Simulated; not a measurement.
Checking a run of the unnamed code on CaCl₂ (P4_2/mnm, 6 atoms in the cell). The aim is a self-consistent single point with DFT, LDA (PW92), plane waves, default PAW files made with PBE.

Cell that was meant: a = 6.5531 Å, b = 6.5531 Å, c = 4.2203 Å, α = 90.00°, β = 90.00°, γ = 90.00°.

Part of the input:

Input for the unnamed code:
```yaml
    - { symbol: Cl, position: [0.19504000, 0.80496000, 0.50000000] }
    - { symbol: Cl, position: [0.69504000, 0.69504000, 0.00000000] }
basis:
  ecutwfc: 170.0 eV
kpoints:
  mp_grid:
    grid: [5, 5, 8]
```

The program printed (abridged):

```
   [... lines left out ...]
PAW frozen core: Cl, regenerated for the run's functional, and the local potential with it
Initial density: superposition of atomic densities (neutral atoms: chi_scale 0, normalization atom), corrected by the library's trained network
Initial wavefunctions: pseudopotential atomic-orbital guess
Eigensolver: davidson
Functional: x = slater, c = lda
SCF iter   1: F=—  HF=-7723.356674 eV  |F-HF|=—  |Δ(HF+E_count)|=         —  Δρ=4.02e-2  dr2=1.34e0  ethr=1.77e-3  ⟨swp⟩=7.7  Hψ=3618  notcnv=0
all-band conjugate gradients solve this SCF's bands
preconditioner: auto → Resta (q_TF=auto, 2.186 Å⁻¹)
SCF iter   2: F=—  HF=-7722.734805 eV  |F-HF|=—  |Δ(HF+E_count)|=   6.22e-1  Δρ=1.80e-2  dr2=2.25e-1  ethr=1.77e-3  ⟨swp⟩=2.0  Hψ=1596  notcnv=0  defer=36
   [... lines left out ...]
SCF iter   5: F=—  HF=-7722.619154 eV  |F-HF|=—  |Δ(HF+E_count)|=   3.43e-5  Δρ=5.14e-5  dr2=1.02e-5  ethr=2.42e-7  ⟨swp⟩=2.7  Hψ=1037  notcnv=0  defer=36
SCF iter   6: F=—  HF=-7722.619163 eV  |F-HF|=—  |Δ(HF+E_count)|=   8.95e-6  Δρ=8.33e-6  dr2=2.44e-7  ethr=2.13e-8  ⟨swp⟩=2.0  Hψ=960  notcnv=0  defer=36
SCF iter   7: F=-7722.619163 eV  HF=-7722.619163 eV  |F-HF|=2.48e-9  |Δ(HF+E_count)|=   2.98e-8  Δρ=2.16e-6  dr2=9.53e-9  ethr=2.08e-10  ⟨swp⟩=10.9  Hψ=3339  notcnv=0
SCF 1 converged in 7 iterations: F = -7722.619163 eV  dr2 = 9.53e-9
Free energy (F): -7722.619163 eV
Internal energy: -7722.619163 eV  (E = F + TS)
E sigma→0 (E₀):  -7722.619163 eV
Fermi energy:    3.573483 eV
--- Forces (eV/Å), atoms counted from 1 ---
  atom   1  Ca     0.00000000    -0.00000000     0.00000000
  atom   2  Ca     0.00000000     0.00000000     0.00000000
  atom   3  Cl     0.02221806     0.02221806     0.00000000
  atom   4  Cl     0.02221806    -0.02221806     0.00000000
  atom   5  Cl    -0.02221806     0.02221806     0.00000000
  atom   6  Cl    -0.02221806    -0.02221806     0.00000000
--- Stress (GPa, compression-positive) ---
       -2.221168       0.000000       0.000000
        0.000000      -2.221168       0.000000
        0.000000       0.000000      -2.129048
  P = ⅓ Tr σ = -2.1905 GPa (-21.905 kbar)
  The stress holds the Pulay correction. Without it, at fixed plane waves, as pw.x and ABINIT print it: P = -46.5758 GPa
```

**Question.** Is anything amiss in this input, and did it matter?

**Answer.** The run is not sound. The fault is a basis or grid far too coarse for these potentials. The error of an incomplete plane-wave basis or grid does not cancel at such settings. To fix it, restore the cutoff that the potentials need and check convergence. The run converged in 7 iterations without an error; against the sound input the free energy rises by 2.18 eV/atom, the pressure goes from -4.08 to -2.19 GPa, the largest force goes from 0.069 to 0.031 eV/Å and the gap on the mesh goes from 5.173 to 5.053 eV. At a fixed set of plane waves, without the program's Pulay estimate, the pressure is -46.58 GPa against -4.09 GPa.

The sound input it was made from differs as follows (other fixes are possible):
```diff
-  ecutwfc: 170.0 eV
+  ecutwfc: 420.0 eV
```

With that input, the run converged in 6 iterations: free energy E − TS (on the zero of these files) -7735.6804 eV; top of the valence band (on the code's own zero) 0.90 eV; gap on the k-point mesh 5.17 eV; pressure -4.08 GPa; largest force (vector length) 0.069 eV/Å (DFT, LDA (PW92), plane waves, default PAW files made with PBE).

On the sound input: the starting cell was generated: these elements placed on a structure prototype, without a prior relaxation; it need not be a known phase or ordering of this composition. Its lattice was rescaled by a random factor within 2.5 % of one. With a pressure of about -4 GPa the cell is away from its equilibrium volume at this level. The unnamed code's pressure includes its estimate of the finite-basis (Pulay) stress. The shifted mesh does not hold Γ, so a gap read on it misses any band edge there.
